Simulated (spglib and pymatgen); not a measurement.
# Ca2AlP3Pt7 in I-4m2

Space group I-4m2 (No. 119); a = b = 4.0090 Å, c = 27.0143 Å, α = β = γ = 90.00°

```
atom  site  symmetry       x       y       z
----  ----  --------  ------  ------  ------
Ca      4e      2mm.  0.0000  0.0000  0.3339
Al      2b      -4m2  0.0000  0.0000  0.5000
P       4e      2mm.  0.0000  0.0000  0.1218
P       2d      -4m2  0.5000  0.0000  0.2500
Pt      4f      2mm.  0.5000  0.0000  0.0711
Pt      4f      2mm.  0.0000  0.5000  0.0730
Pt      4e      2mm.  0.0000  0.0000  0.2063
Pt      2a      -4m2  0.0000  0.0000  0.0000
```

### Question
Generate every atomic position in the conventional cell.

### Answer
26 atoms, in fractional coordinates:

```tsv
atom	x	y	z
Ca	0.0000	0.0000	0.3339
Ca	0.0000	0.0000	0.6661
Ca	0.5000	0.5000	0.1661
Ca	0.5000	0.5000	0.8339
Al	0.0000	0.0000	0.5000
Al	0.5000	0.5000	0.0000
P	0.0000	0.0000	0.1218
P	0.0000	0.0000	0.8782
P	0.5000	0.5000	0.3782
P	0.5000	0.5000	0.6218
P	0.0000	0.5000	0.7500
P	0.5000	0.0000	0.2500
Pt	0.0000	0.5000	0.5711
Pt	0.0000	0.5000	0.9289
Pt	0.5000	0.0000	0.0711
Pt	0.5000	0.0000	0.4289
Pt	0.0000	0.5000	0.0730
Pt	0.0000	0.5000	0.4270
Pt	0.5000	0.0000	0.5730
Pt	0.5000	0.0000	0.9270
Pt	0.0000	0.0000	0.2063
Pt	0.0000	0.0000	0.7937
Pt	0.5000	0.5000	0.2937
Pt	0.5000	0.5000	0.7063
Pt	0.0000	0.0000	0.0000
Pt	0.5000	0.5000	0.5000
```

Structure: Materials Project mp-1227376, relaxed with DFT. Analysis: spglib and pymatgen, 0.01 Å.
